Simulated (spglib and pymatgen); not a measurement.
Simulated powder pattern, Cu Kα1, λ = 1.54056 Å (kinematic, ideal powder, no thermal factors, no anomalous dispersion; the 14 strongest lines at most, above 1 %, up to 2θ = 90°):

```
2θ (°)  I/Imax (%)
------  ----------
15.75          8.7
23.02          100
28.51           45
29.06           43
31.80           10
33.22           12
43.61           36
44.73           32
47.03           20
48.33          8.3
51.67          9.5
54.18           20
54.66           12
65.79          8.2
```

Question: Pick the candidate that matches the pattern.
(A) ZrFeF6, R-3, hexagonal axes (No. 148), a = b = 5.6317 Å, c = 13.7448 Å, α = β = 90.00°, γ = 120.00°
(B) Zr2PbC, P6₃/mmc (No. 194), a = b = 3.4085 Å, c = 14.8444 Å, α = β = 90.00°, γ = 120.00°
(C) ZrMnF6, Fm-3m (No. 225), a = b = c = 8.2284 Å, α = β = γ = 90.00°
(D) ZrPbF6, Cmme (No. 67), a = 7.5273 Å, b = 11.2462 Å, c = 5.3104 Å, α = β = γ = 90.00°

Answer: D, ZrPbF6, Cmme (No. 67), a = 7.5273 Å, b = 11.2462 Å, c = 5.3104 Å, α = β = γ = 90.00°

Other candidates: Zr2PbC, DFT-relaxed, Materials Project mp-1079992; ZrMnF6, DFT-relaxed, Materials Project mp-1206098; ZrFeF6, DFT-relaxed, Materials Project mp-562418.

Coordinates from mp-7310 of the Materials Project (computed, not measured). Worked out with spglib and pymatgen to 0.01 Å.
